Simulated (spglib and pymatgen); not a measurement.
# Na3Sc2(PO4)3 structure problem

Space group R-3c, hexagonal axes (No. 167); a = b = 9.0266 Å, c = 22.1087 Å, α = β = 90.00°, γ = 120.00°

| atom | site | symmetry | x | y | z |
|---|---|---|---|---|---|
| Na | 18e | .2 | 0.3743 | 0.3743 | 0.2500 |
| Sc | 12c | 3. | 0.0000 | 0.0000 | 0.1469 |
| P | 18e | .2 | 0.2920 | 0.2920 | 0.7500 |
| O | 36f | 1 | 0.0309 | 0.2103 | 0.1944 |
| O | 36f | 1 | 0.1980 | 0.1750 | 0.0914 |

Primitive lattice vectors (Å):
```
 4.5133   2.6057   7.3696
-4.5133   2.6057   7.3696
 0.0000  -5.2115   7.3696
```

**Question.** Give the reciprocal lattice vectors (with 2π) and the volume of the Brillouin zone.

**Answer.** rows in 1/Å:
```
 0.6961   0.4019   0.2842
-0.6961   0.4019   0.2842
 0.0000  -0.8038   0.2842
```

Zone volume 0.4770 Å⁻³.

**Question.** Reduce the Γ-centred 3×3×3 Monkhorst–Pack mesh by symmetry and time reversal: how many points are left?

**Answer.** 6 of 27.

Coordinates from mp-555608 of the Materials Project (computed, not measured). Worked out with spglib and pymatgen to 0.01 Å.
